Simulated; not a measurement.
Output of an unnamed-code run (abridged):

```
WARN dft: RAYON_NUM_THREADS=1 ignored (pool sized by the plan → 1); use --threads N
Pseudopotentials: kind: paw
Pseudopotential: Nb, paw, valence charge 13
Pseudopotential: Si, paw, valence charge 4
Crystal: 18 atoms, lattice volume = 459.656 Å³
Basis set: ecut = 420.4159175005146 eV, 8837 PW (Γ), exchange–correlation on 72×72×320 points (8 copies of the dense FFT grid, shifted against one another)
Bands: 81, of which v1, the nominal top of the filled ones, is band 63 counted from 1 (62 counted from 0)
Symmetry: 1 space group operations
Space group: P1 (ITA 1), of the structure as read, at distance tolerance 7.7e-5 Å
k-points: 10 of 16 (time reversal used)
Initial density: superposition of atomic densities (neutral atoms: chi_scale 0, normalization atom)
Initial wavefunctions: pseudopotential atomic-orbital guess
Eigensolver: davidson
Functional: x = pbe(κ = 0.804, μ = 0.2195149727645171), c = pbe(β = 0.06672455060314922)
SCF iter   1: F=—  HF=-34956.049463 eV  |F-HF|=—  |Δ(HF+E_count)|=         —  Δρ=5.55e-2  dr2=5.98e1  ethr=3.10e-3  ⟨swp⟩=10.2  Hψ=4813  notcnv=0
all-band conjugate gradients solve this SCF's bands
preconditioner: auto → LDOS
SCF iter   2: F=—  HF=-34949.420629 eV  |F-HF|=—  |Δ(HF+E_count)|=    6.63e0  Δρ=3.35e-2  dr2=1.32e1  ethr=3.10e-3  ⟨swp⟩=4.0  Hψ=2068  notcnv=0  defer=78
SCF iter   3: F=—  HF=-34948.069746 eV  |F-HF|=—  |Δ(HF+E_count)|=    1.35e0  Δρ=8.42e-3  dr2=1.25e0  ethr=3.10e-3  ⟨swp⟩=4.0  Hψ=1846  notcnv=0  defer=53
SCF iter   4: F=—  HF=-34947.874281 eV  |F-HF|=—  |Δ(HF+E_count)|=   1.95e-1  Δρ=2.90e-3  dr2=1.03e-1  ethr=9.91e-4  ⟨swp⟩=2.9  Hψ=1688  notcnv=0  defer=59
SCF iter   5: F=—  HF=-34947.855532 eV  |F-HF|=—  |Δ(HF+E_count)|=   1.87e-2  Δρ=1.00e-3  dr2=1.68e-2  ethr=8.18e-5  ⟨swp⟩=2.2  Hψ=1226  notcnv=0  defer=59
SCF iter   6: F=—  HF=-34947.855637 eV  |F-HF|=—  |Δ(HF+E_count)|=   1.05e-4  Δρ=4.53e-4  dr2=2.84e-3  ethr=1.34e-5  ⟨swp⟩=2.0  Hψ=1097  notcnv=0  defer=59
SCF iter   7: F=—  HF=-34947.855537 eV  |F-HF|=—  |Δ(HF+E_count)|=   1.00e-4  Δρ=1.39e-4  dr2=2.02e-4  ethr=2.25e-6  ⟨swp⟩=2.0  Hψ=1145  notcnv=0  defer=59
SCF iter   8: F=—  HF=-34947.855530 eV  |F-HF|=—  |Δ(HF+E_count)|=   6.80e-6  Δρ=5.93e-5  dr2=3.81e-5  ethr=1.61e-7  ⟨swp⟩=2.5  Hψ=1284  notcnv=0  defer=59
SCF iter   9: F=—  HF=-34947.855333 eV  |F-HF|=—  |Δ(HF+E_count)|=   1.97e-4  Δρ=1.49e-5  dr2=1.42e-6  ethr=3.02e-8  ⟨swp⟩=2.0  Hψ=1124  notcnv=0  defer=59
SCF iter  10: F=—  HF=-34947.855333 eV  |F-HF|=—  |Δ(HF+E_count)|=   2.60e-7  Δρ=5.18e-6  dr2=1.99e-7  ethr=1.13e-9  ⟨swp⟩=2.7  Hψ=1424  notcnv=0  defer=59
SCF iter  11: F=-34947.855333 eV  HF=-34947.855333 eV  |F-HF|=1.60e-8  |Δ(HF+E_count)|=   2.53e-9  Δρ=2.16e-6  dr2=3.94e-8  ethr=7.94e-11  ⟨swp⟩=22.2  Hψ=5326  notcnv=0
SCF 1 converged in 11 iterations: F = -34947.855333 eV  dr2 = 3.94e-8
SCF converged after 11 iterations
Free energy (F): -34947.855333 eV
Harris-Foulkes:  -34947.855333 eV  (|F-HF|=1.60e-8)
Internal energy: -34947.589904 eV  (E = F + TS)
E sigma→0 (E₀):  -34947.722619 eV
Entropy (-TS):   -0.265430 eV (-14.746 meV/atom)
Fermi energy:    6.682823 eV
--- Per-component energies (eV) ---
  E_band       = -1261.937076
  E_kinetic    = 2741.943602
  E_local      = -56398.885453  (includes V_loc(G=0)·N_el)
  E_nonlocal   = 833.511379
  E_hartree    = 27037.076799
  E_xc         = -1681.682393
  E_vxc        = -1790.731340  (∫ρ·V_xc dr)
  E_paw        = -24629.428234  (= ΣΔE_a)
  E_vpaw       = -721.924838  (= ΣTr[D̂ρ^β])
  E_aug_tail   = 0.000719  (compensation charges beyond the density's cutoff)
  E_ewald      = 17149.873677
  E_smearing   = -0.265430  (= −TS)
  E_closure    = -0.000000  (closes the sum)
  Σ components = -34947.855333   (vs F -34947.855333, Δ=0.00e0)
--- Forces (eV/Å), atoms counted from 1 ---
  atom   1  Nb    -0.21938523    -0.05940379    -0.18665058
  atom   2  Nb     0.19292254     0.05555870     0.37485908
  atom   3  Nb    -0.14214680    -0.35508072     0.17624933
  atom   4  Nb    -0.11119634     0.07807612    -0.92774468
  atom   5  Nb     0.09217135    -0.45431004     0.35065143
  atom   6  Nb    -0.30530722     0.09968954     0.10522956
  atom   7  Si    -0.06350865    -0.54881471    -0.29549573
  atom   8  Si     0.13104846     0.17030449     0.01557421
  atom   9  Si     0.18510929     0.25581815    -0.59422040
  atom  10  Si    -0.18871654     0.46713522    -0.24727748
  atom  11  Si     0.08476275     0.08456563    -0.20035847
  atom  12  Si    -0.17673265     0.11313155     0.22979301
  atom  13  Si     0.52820320     0.18268688    -0.28215346
  atom  14  Si     0.25798351    -0.44970169     0.15037647
  atom  15  Si     0.47782783     0.29146532     0.26305511
  atom  16  Si    -0.36554686    -0.00339654     0.44408791
  atom  17  Si     0.11373731     0.34120730     0.36895863
  atom  18  Si    -0.49121154    -0.26893750     0.25505179
  max |Σ_I F_I| component: 1.44e-5 eV/Å
--- Stress (GPa, compression-positive) ---
       -2.391963       0.234585       0.058996
        0.234585      -2.148689       0.127375
        0.058996       0.127375       0.648142
  P = ⅓ Tr σ = -1.2975 GPa (-12.975 kbar)
  The stress holds the Pulay correction. Without it, at fixed plane waves, as pw.x and ABINIT print it: P = -1.3044 GPa
--- Band table (eV; the first three rows and the last of 10) ---
  k-point 0: bands = ["-48.1454", "-48.0744", "-47.9342", "-47.9248", "-47.8954", "-47.8803", "-24.4052", "-24.3496", "-24.2398", "-24.2011", "-24.1976", "-24.1939", "-24.1512", "-24.1462", "-24.1354", "-24.1234", "-24.1194", "-24.0553", "-24.0459", [...]
  k-point 1: bands = ["-48.1453", "-48.0739", "-47.9317", "-47.9241", "-47.8951", "-47.8838", "-24.4048", "-24.3556", "-24.2447", "-24.2174", "-24.2057", "-24.1984", "-24.1748", "-24.1533", "-24.1370", "-24.1322", "-24.0988", "-24.0528", "-24.0374", [...]
  k-point 2: bands = ["-48.1452", "-48.0734", "-47.9296", "-47.9227", "-47.8936", "-47.8888", "-24.4044", "-24.3619", "-24.2505", "-24.2304", "-24.2106", "-24.2072", "-24.1887", "-24.1581", "-24.1391", "-24.1380", "-24.0919", "-24.0483", "-24.0320", [...]
  k-point 9: bands = ["-48.1446", "-48.0734", "-47.9302", "-47.9209", "-47.9004", "-47.8838", "-24.4135", "-24.3625", "-24.2686", "-24.2285", "-24.2171", "-24.2146", "-24.1591", "-24.1506", "-24.1383", "-24.1254", "-24.1001", "-24.0633", "-24.0317", [...]
```

The structure:

```xyz
18
Lattice="4.8062 0.0000 0.0000 -2.4031 4.1623 0.0000 0.0000 0.0000 22.9772" Properties=species:S:1:pos:R:3 pbc="T T T"
Nb     3.6102     2.0878    10.3932
Nb     2.3981    -0.0151     6.0197
Nb     1.1988     2.0967     8.2077
Nb     3.6309     2.0670    16.9957
Nb     2.3964     0.0348    12.5694
Nb     1.2155     2.0681    14.7736
Si     2.4155     2.8799     5.9993
Si    -1.2585     3.4937     8.1719
Si     1.1185     0.6309    10.4223
Si     0.0209     1.2895     6.0141
Si     3.6110     0.6477     8.1955
Si     1.2656     3.4995    10.3717
Si     2.3554     2.8283    12.6001
Si    -1.2882     3.5210    14.7967
Si     1.1464     0.6282    16.9891
Si     0.0323     1.3515    12.5435
Si     3.6538     0.6663    14.7654
Si     1.3146     3.5227    16.9660
```

**Question.** Write an input that gives this output.

**Answer.** Other spellings and defaults could give the same log, and not every line can be read from it. The input that was run (DFT, PBE, plane waves, PAW files):

Input for the unnamed code:
```yaml
crystal:
  lattice:
    - [4.806210, 0.000000, 0.000000]
    - [-2.403105, 4.162300, 0.000000]
    - [0.000000, 0.000000, 22.977200]
  atoms:
    - { symbol: Nb, position: [1.001960, 0.501603, 0.452326] }
    - { symbol: Nb, position: [0.497145, -0.003638, 0.261984] }
    - { symbol: Nb, position: [0.501301, 0.503738, 0.357211] }
    - { symbol: Nb, position: [1.003756, 0.496592, 0.739677] }
    - { symbol: Nb, position: [0.502794, 0.008372, 0.547039] }
    - { symbol: Nb, position: [0.501325, 0.496862, 0.642966] }
    - { symbol: Si, position: [0.848527, 0.691901, 0.261096] }
    - { symbol: Si, position: [0.157832, 0.839375, 0.355654] }
    - { symbol: Si, position: [0.308501, 0.151574, 0.453594] }
    - { symbol: Si, position: [0.159258, 0.309800, 0.261740] }
    - { symbol: Si, position: [0.829124, 0.155616, 0.356678] }
    - { symbol: Si, position: [0.683710, 0.840762, 0.451392] }
    - { symbol: Si, position: [0.829813, 0.679497, 0.548376] }
    - { symbol: Si, position: [0.154929, 0.845923, 0.643974] }
    - { symbol: Si, position: [0.313995, 0.150922, 0.739390] }
    - { symbol: Si, position: [0.169083, 0.324705, 0.545912] }
    - { symbol: Si, position: [0.840264, 0.160071, 0.642609] }
    - { symbol: Si, position: [0.696684, 0.846324, 0.738384] }
basis:
  ecutwfc: 30.9 Ry
kpoints:
  mp_grid: { grid: [4, 4, 1] }
hamiltonian:
  xc: pbe
  pseudopotentials: { paw: { folder: ./paw }, kind: paw }
scf:
  occupations: { method: gaussian, width: 0.0147 Ry }
output:
  forces: true
  eigenvalues: true
  stress: true
```

The starting cell comes from a database of computed structures (which also holds hypothetical and non-ambient phases and stackings), without a prior relaxation at this level. The slab is cut from that crystal, and its faces are unrelaxed. Its atoms were displaced at random. Spin polarisation is off.

The unnamed code is a quantum-chemistry and plane-wave program.
